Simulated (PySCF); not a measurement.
Gas-phase reaction: 2 Cl + 3 GeHCl ⇌ GeH3Cl + 2 GeCl2

Computed with PySCF (xtb for GFN2) and rigid-rotor harmonic-oscillator thermochemistry at 1 bar. † marks an energy on the PBE0/def2-TZVP geometry and frequencies; other levels use their own. MP2 and CCSD(T) freeze the core. 6-31G* has spherical d functions here. Open shells (unrestricted): Cl (multiplicity 2, electronic degeneracy 6); the rest are closed-shell singlets. GFN2 has no spin-polarisation term. Spin-orbit splitting is ignored; it lowers the true energy and changes the entropy of Cl. B3LYP is the form with VWN-RPA correlation. Ge: all electrons, no relativistic terms. GeHCl: computed as isolated molecules; such fragments, hydroxides, amides, oligomers or adducts are transient or little studied in the gas. MP2 isn't extrapolated to the basis-set limit; its ΔH°(298 K) is -772.9 kJ in def2-SVP and -832.4 kJ in def2-TZVPP. CCSD(T) isn't extrapolated to the basis-set limit; its ΔH°(298 K) is -725.2 kJ in def2-SVP and -775.7 kJ in def2-TZVPP. The harmonic model lacks anharmonicity and excited electronic states, which grow with temperature; levels with a mode under 35 cm⁻¹ are left out.

```
level               ΔE electronic, kJ  ΔH°(298 K), kJ  ΔS°(298 K), J/K  ΔG°(1200 K), kJ
------------------  -----------------  --------------  ---------------  ---------------
B3LYP/6-31G*                     -749            -734             -273             -405
CCSD(T)/def2-SVP†                -740            -725             -275             -394
GFN2-xTB                         -749            -729             -273             -399
MP2/def2-TZVPP†                  -847            -832             -275             -501
PBE0/def2-QZVP†                  -814            -799             -275             -468
PBE0/def2-TZVP                   -815            -800             -275             -469
r2SCAN/def2-TZVP†                -836            -822             -275             -491
LDA/def2-TZVP†                   -937            -923             -275             -591
ωB97X-V/def2-TZVP†               -815            -801             -275             -470
```
ΔH° is lowest at LDA/def2-TZVP† and highest at CCSD(T)/def2-SVP†. No reference value is set beside these.
